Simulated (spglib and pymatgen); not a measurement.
Simulated powder pattern, Fe Kα, λ = 1.93735 Å (kinematic, ideal powder, no thermal factors, no anomalous dispersion; the 14 strongest lines at most, above 1 %, up to 2θ = 90°):

```
2θ (°)  I/Imax (%)
------  ----------
13.95           60
23.95           38
34.37           43
39.33           58
40.17          100
41.93          8.5
51.93          9.1
55.94           19
57.48           72
58.12           32
63.76          9.2
67.04          8.6
72.44           34
86.77          8.9
```

Question: Pick the candidate that matches the pattern.
A) BiTeI, P3m1 (No. 156), a = b = 4.3957 Å, c = 7.2227 Å, α = β = 90.00°, γ = 120.00°
B) K2Te2Pd, Immm (No. 71), a = 4.0132 Å, b = 7.9545 Å, c = 10.3016 Å, α = β = γ = 90.00°
C) TePdI, P4₂/mmc (No. 131), a = b = 7.9777 Å, c = 5.7569 Å, α = β = γ = 90.00°
D) Lu7(TePd)2, Imm2 (No. 44), a = 3.8755 Å, b = 15.2072 Å, c = 9.4734 Å, α = β = γ = 90.00°

Answer: C, TePdI, P4₂/mmc (No. 131), a = b = 7.9777 Å, c = 5.7569 Å, α = β = γ = 90.00°

Other candidates: K2Te2Pd, DFT-relaxed, Materials Project mp-1206350; BiTeI, DFT-relaxed, Materials Project mp-22965; Lu7(TePd)2, DFT-relaxed, Materials Project mp-11753.

Coordinates from mp-29748 of the Materials Project (computed, not measured). Analysis: spglib and pymatgen, 0.01 Å.
